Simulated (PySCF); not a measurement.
Gas-phase reaction: CF3 + 3 Cl → CCl3F + F2

Method: PySCF energies (xtb for GFN2) plus ideal-gas RRHO corrections (1 bar). Table values come from the NASA 1993 polynomials. † marks an energy on the PBE0/def2-TZVP geometry and frequencies; other levels use their own. CCSD(T) freezes the core. Open shells (unrestricted): CF3 (multiplicity 2), Cl (multiplicity 2, electronic degeneracy 6); the rest are closed-shell singlets. GFN2 has no spin-polarisation term. Spin-orbit splitting is ignored; it lowers the true energy and changes the entropy of Cl. CCSD(T) isn't extrapolated to the basis-set limit; its ΔH°(298 K) is -86.8 kJ in def2-SVP and -151.5 kJ in def2-TZVPP. The harmonic model lacks anharmonicity and excited electronic states, which grow with temperature; levels with a mode under 35 cm⁻¹ are left out. The table's entry may be an old estimate for CF3, CCl3F (not checked at source).

ΔH° and ΔS° at 298 K: table -179 kJ, -248 J/K; BLYP/def2-TZVP† -163 kJ, -258 J/K; CCSD(T)/def2-TZVPP† -151 kJ, -258 J/K; GFN2-xTB -332 kJ, -253 J/K.

Task: With the heat capacities included, give log10 K at 500, 1200, 1400, 1800, 2500 K for each.

Result: 
```
T (K)  table  BLYP/def2-TZVP†  CCSD(T)/def2-TZVPP†  GFN2-xTB
-----  -----  ---------------  -------------------  --------
500      5.7              3.6                  2.3      21.5
1200    -5.3             -6.4                 -6.9       1.3
1400    -6.5             -7.4                 -7.8      -0.7
1800    -8.0             -8.7                 -9.1      -3.4
2500    -9.4            -10.1                -10.3      -6.1
```
Ten kJ in ΔG° is worth 1.04 decades in K at 500 K and 0.21 at 2500 K. Holding ΔH° and ΔS° at their 298 K values would give -9.2 (table), -10.1 (BLYP/def2-TZVP†), -10.3 (CCSD(T)/def2-TZVPP†) at 2500 K.
